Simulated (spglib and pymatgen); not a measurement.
```cif
data_B16Cr4Nd4
_chemical_formula_sum 'Nd4 Cr4 B16'
_space_group_name_H-M_alt 'Pbam'
_space_group_IT_number 55
_space_group_name_Hall '-P 2 2ab'
_cell_length_a 6.03581
_cell_length_b 11.67399
_cell_length_c 3.54911
_cell_angle_alpha 90.000
_cell_angle_beta 90.000
_cell_angle_gamma 90.000
loop_
_atom_site_label
_atom_site_type_symbol
_atom_site_symmetry_multiplicity
_atom_site_Wyckoff_symbol
_atom_site_fract_x
_atom_site_fract_y
_atom_site_fract_z
_atom_site_occupancy
Nd1 Nd 4 g 0.12375 0.15144 0.00000 1
Cr1 Cr 4 g 0.11995 0.42232 0.00000 1
B1 B 4 h 0.27670 0.31851 0.50000 1
B2 B 4 h 0.35921 0.46728 0.50000 1
B3 B 4 h 0.38884 0.04558 0.50000 1
B4 B 4 h 0.47712 0.18880 0.50000 1
```

Problem. List the strongest reflections for Co Kα radiation (λ = 1.79026 Å).

Solution. Simulated powder pattern, Co Kα, λ = 1.79026 Å (kinematic, ideal powder, no thermal factors, no anomalous dispersion; the 30 strongest lines at most, above 1 %, up to 2θ = 90°):

| 2θ (°) | d (Å) | I/Imax (%) | hkl |
|---|---|---|---|
| 24.64 | 4.196 | 38 | (120) |
| 29.22 | 3.549 | 100 | (001) |
| 31.77 | 3.271 | 57 | (130) |
| 35.68 | 2.922 | 82 | (210) |
| 35.72 | 2.918 | 36 | (040) |
| 38.58 | 2.710 | 36 | (121) |
| 39.84 | 2.627 | 28 | (140) |
| 43.70 | 2.405 | 62 | (131) |
| 44.09 | 2.385 | 19 | (230) |
| 46.76 | 2.256 | 98 | (211) |
| 46.79 | 2.254 | 43 | (041) |
| 50.16 | 2.112 | 37 | (141) |
| 53.77 | 1.979 | 30 | (231) |
| 57.99 | 1.847 | 17 | (250) |
| 60.11 | 1.787 | 12 | (330) |
| 60.59 | 1.775 | 25 | (002) |
| 65.42 | 1.656 | 9.2 | (340) |
| 66.24 | 1.638 | 16 | (251) |
| 67.68 | 1.607 | 14 | (170) |
| 68.22 | 1.596 | 12 | (331) |
| 70.04 | 1.560 | 13 | (132) |
| 72.34 | 1.517 | 22 | (212) |
| 72.36 | 1.516 | 9.6 | (042) |
| 72.77 | 1.509 | 11 | (400) |
| 73.22 | 1.501 | 11 | (341) |
| 74.99 | 1.471 | 8.7 | (142) |
| 75.37 | 1.464 | 17 | (171) |
| 80.27 | 1.389 | 17 | (401) |
| 85.63 | 1.317 | 13 | (181) |
| 88.79 | 1.280 | 12 | (252) |

The structure is the DFT-relaxed one (GGA, GGA+U or r2SCAN) of Materials Project entry mp-1190818. By spglib and pymatgen, symprec 0.01 Å.
